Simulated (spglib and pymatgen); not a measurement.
Total pair distribution g(r) of the ideal crystal, all pairs weighted alike, broadened by a Gaussian of σ = 0.08 Å:

```
r (Å) | g(r)
      2.7 |  0.00
      2.8 |  0.04
      2.9 | #### 0.83
      3.0 | #################### 4.45
      3.1 | ############################## 6.78
      3.2 | ############# 3.04
      3.3 | ## 0.43
      3.4 |  0.05
      3.5 | ## 0.50
      3.6 | ######## 1.86
      3.7 | ####### 1.50
      3.8 | ### 0.70
      3.9 | #### 0.89
      4.0 | ## 0.36
      4.1 | # 0.22
      4.2 | ###### 1.39
      4.3 | ########## 2.18
      4.4 | #### 0.85
      4.5 | # 0.15
      4.6 |  0.01
      4.7 |  0.01
      4.8 |  0.11
      4.9 | ## 0.47
      5.0 | ## 0.44
      5.1 | # 0.31
      5.2 | ####### 1.59
      5.3 | ############ 2.67
      5.4 | ##### 1.21
      5.5 | ### 0.74
      5.6 | ######## 1.72
      5.7 | ###### 1.34
      5.8 | ##### 1.06
      5.9 | ##### 1.15
      6.0 | ######## 1.74
```

**Question.** Pick the candidate that matches the pair distribution.
A) Zr2Sb3Pd, P-4m2 (No. 115), a = b = 3.9613 Å, c = 8.7389 Å, α = β = γ = 90.00°
B) Tb2NiSb4, P-4m2 (No. 115), a = b = 4.3150 Å, c = 9.3888 Å, α = β = γ = 90.00°
C) TbZrSb, I4/mmm (No. 139), a = b = 4.2802 Å, c = 16.6702 Å, α = β = γ = 90.00°

**Answer.** C, TbZrSb, I4/mmm (No. 139), a = b = 4.2802 Å, c = 16.6702 Å, α = β = γ = 90.00°

Other candidates: Tb2NiSb4, DFT-relaxed, Materials Project mp-1217712; Zr2Sb3Pd, DFT-relaxed, Materials Project mp-1071230.

Structure: Materials Project mp-4075, relaxed with DFT. (spglib and pymatgen; tolerance 0.01 Å.)
